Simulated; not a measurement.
# How a calculation on RbCl (P6_3mc, 4 atoms in the cell) responds to its settings

```
RbCl
1.0
    5.10527     0.00000     0.00000
   -2.55263     4.42129     0.00000
    0.00000     0.00000     8.36125
Rb Cl
2 2
Direct
  0.66667   0.33333   0.00000
  0.33333   0.66667   0.50000
  0.66667   0.33333   0.62520
  0.33333   0.66667   0.12520
```

Base run A: PBE, harder PAW files (source: dft), self-consistent single point.

Its settings: basis.ecutwfc = 660 eV; kpoints.mp_grid.grid = 4 4 2; hamiltonian.xc = pbe; hamiltonian.pseudopotentials = {kind: paw, source: dft}; scf.occupations.method = cold; scf.occupations.width = 0.136 eV.

The starting cell was generated: these elements placed on a structure prototype, without a prior relaxation; it need not be a known phase or ordering of this composition. The program's pressure includes its estimate of the finite-basis (Pulay) stress.

ΔF is the free energy per atom less that of run A. 

The first pressure column holds the program's estimate of the finite-basis (Pulay) stress, which hides part of the cutoff error; the other is without it.

Runs:
- B: lattice scaled by 0.97
- C: lattice scaled by 0.97; basis.ecutwfc: 660 eV → 395 eV
- D: lattice scaled by 0.985
- E: lattice scaled by 0.985; basis.ecutwfc: 660 eV → 395 eV
- F: lattice scaled by 1.015
- G: lattice scaled by 1.015; basis.ecutwfc: 660 eV → 395 eV
- H: lattice scaled by 1.03
- I: lattice scaled by 1.03; basis.ecutwfc: 660 eV → 395 eV
- J: basis.ecutwfc: 660 eV → 395 eV

```json
[
 {"run": "A", "ΔF (meV/atom)": "0.00", "pressure (GPa)": "0.92", "largest force (eV/Å)": "0.013", "gap on the mesh (eV)": "4.606", "pressure at a fixed set of plane waves (GPa)": "0.92"},
 {"run": "B", "ΔF (meV/atom)": "41.9", "pressure (GPa)": "2.46", "largest force (eV/Å)": "0.010", "gap on the mesh (eV)": "4.750", "pressure at a fixed set of plane waves (GPa)": "2.46"},
 {"run": "C", "ΔF (meV/atom)": "42.3", "pressure (GPa)": "2.47", "largest force (eV/Å)": "0.010", "gap on the mesh (eV)": "4.750", "pressure at a fixed set of plane waves (GPa)": "2.46"},
 {"run": "D", "ΔF (meV/atom)": "16.4", "pressure (GPa)": "1.61", "largest force (eV/Å)": "0.011", "gap on the mesh (eV)": "4.679", "pressure at a fixed set of plane waves (GPa)": "1.61"},
 {"run": "E", "ΔF (meV/atom)": "16.6", "pressure (GPa)": "1.61", "largest force (eV/Å)": "0.011", "gap on the mesh (eV)": "4.679", "pressure at a fixed set of plane waves (GPa)": "1.61"},
 {"run": "F", "ΔF (meV/atom)": "-8.5", "pressure (GPa)": "0.36", "largest force (eV/Å)": "0.014", "gap on the mesh (eV)": "4.532", "pressure at a fixed set of plane waves (GPa)": "0.36"},
 {"run": "G", "ΔF (meV/atom)": "-8.3", "pressure (GPa)": "0.36", "largest force (eV/Å)": "0.014", "gap on the mesh (eV)": "4.533", "pressure at a fixed set of plane waves (GPa)": "0.36"},
 {"run": "H", "ΔF (meV/atom)": "-10.2", "pressure (GPa)": "-0.09", "largest force (eV/Å)": "0.015", "gap on the mesh (eV)": "4.459", "pressure at a fixed set of plane waves (GPa)": "-0.09"},
 {"run": "I", "ΔF (meV/atom)": "-10.0", "pressure (GPa)": "-0.09", "largest force (eV/Å)": "0.015", "gap on the mesh (eV)": "4.459", "pressure at a fixed set of plane waves (GPa)": "-0.09"},
 {"run": "J", "ΔF (meV/atom)": "0.25", "pressure (GPa)": "0.92", "largest force (eV/Å)": "0.013", "gap on the mesh (eV)": "4.606", "pressure at a fixed set of plane waves (GPa)": "0.92"}
]
```

Run H against A: The free energy drops by 10.2 meV/atom, the pressure goes from 0.92 to -0.09 GPa, the largest force moves little (0.013 to 0.015 eV/Å) and the gap on the mesh goes from 4.606 to 4.459 eV.

Run I against A: The free energy goes down by 10.0 meV/atom, the pressure goes from 0.92 to -0.09 GPa, the largest force hardly changes (0.013 to 0.015 eV/Å) and the gap on the mesh goes from 4.606 to 4.459 eV.

Keys are those of the program.
